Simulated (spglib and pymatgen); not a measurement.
Space group P4/mbm (No. 127); a = b = 7.375 Å, c = 4.387 Å, α = β = γ = 90.00°

| atom | site | symmetry | x | y | z |
|---|---|---|---|---|---|
| Yb | 4h | m.2m | 0.1760 | 0.3240 | 0.5000 |
| Sn | 2a | 4/m.. | 0.0000 | 0.0000 | 0.0000 |
| Ge | 4g | m.2m | 0.3804 | 0.1196 | 0.0000 |

What layers does a cut along (100) meet, and what is the surface unit cell?

Surface mesh 4.387 Å × 7.375 Å, angle 90.0°, area 32.36 Å². The stacking repeats (up to a lateral shift) every 7.375 Å. Layers (atoms within 0.1 Å grouped), per mesh:

| layer | height (Å) | atoms | gap to next (Å) |
|---|---|---|---|
| 1 | 0.00 | Yb | 0.42 |
| 2 | 0.42 | Ge | 0.88 |
| 3 | 1.30 | Sn | 0.88 |
| 4 | 2.18 | Ge | 0.42 |
| 5 | 2.60 | Yb | 1.09 |
| 6 | 3.69 | Yb | 0.42 |
| 7 | 4.10 | Ge | 0.88 |
| 8 | 4.99 | Sn | 0.88 |
| 9 | 5.87 | Ge | 0.42 |
| 10 | 6.28 | Yb | 1.09 |

Coordinates from mp-1078202 of the Materials Project (computed, not measured). (spglib and pymatgen; tolerance 0.01 Å.)
